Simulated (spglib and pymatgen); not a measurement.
## GdMg: a form to analyse

The cell below is in an arbitrary setting: basis, origin, orientation and order of atoms are not standard.

```yaml
crystal:
  lattice:
    - [0.31313, 5.33954, -0.85960]
    - [1.10276, 3.01899, 2.08409]
    - [4.68525, 2.60117, 0.79373]
  atoms:
    - { symbol: Gd, position: [0.54432, 0.08910, 0.27752] }
    - { symbol: Mg, position: [0.04432, 0.58910, 0.77752] }
```

Q: What is the symmetry of this crystal? Give space group, standard cell and sites.

A: Cubic, point group m-3m, Pearson symbol cP2, CsCl type structure; the primitive cell holds 2 atoms. Sites, in one of the equivalent choices of origin:

Space group Pm-3m (No. 221); a = b = c = 3.831 Å, α = β = γ = 90.00°

| atom | site | symmetry | x | y | z |
|---|---|---|---|---|---|
| Gd | 1b | m-3m | 0.5000 | 0.5000 | 0.5000 |
| Mg | 1a | m-3m | 0.0000 | 0.0000 | 0.0000 |

The structure is the DFT-relaxed one (GGA, GGA+U or r2SCAN) of Materials Project entry mp-2636. Analysis: spglib and pymatgen, 0.01 Å.
